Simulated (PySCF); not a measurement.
Gas-phase reaction: (H2SiO)3 + 2 SiCl3OH + 2 SiCl2 → 5 SiOCl2 + 2 SiH4

Computed with PySCF and rigid-rotor harmonic-oscillator thermochemistry at 1 bar. † marks an energy on the PBE0/def2-TZVP geometry and frequencies; other levels use their own. MP2 freezes the core. 6-31G* has spherical d functions here. All species are closed-shell singlets. (H2SiO)3, SiCl3OH, SiOCl2: computed as isolated molecules; such fragments, hydroxides, amides, oligomers or adducts are transient or little studied in the gas. MP2 isn't extrapolated to the basis-set limit.

HF/6-31G* gives ΔH°(298 K) = 1091 kJ.

**Question.** What do r2SCAN/def2-TZVP†, PBE/def2-TZVP†, MP2/def2-SVP† give?

**Answer.** r2SCAN/def2-TZVP†: 907 kJ; PBE/def2-TZVP†: 831 kJ; MP2/def2-SVP†: 910 kJ. For scale, ΔH°(298 K) is 1091 kJ at this level, 993 kJ at ωB97M-V/def2-TZVP†, and runs from 306 to 1091 kJ over the 18 levels computed († marks an energy on the PBE0/def2-TZVP geometry).
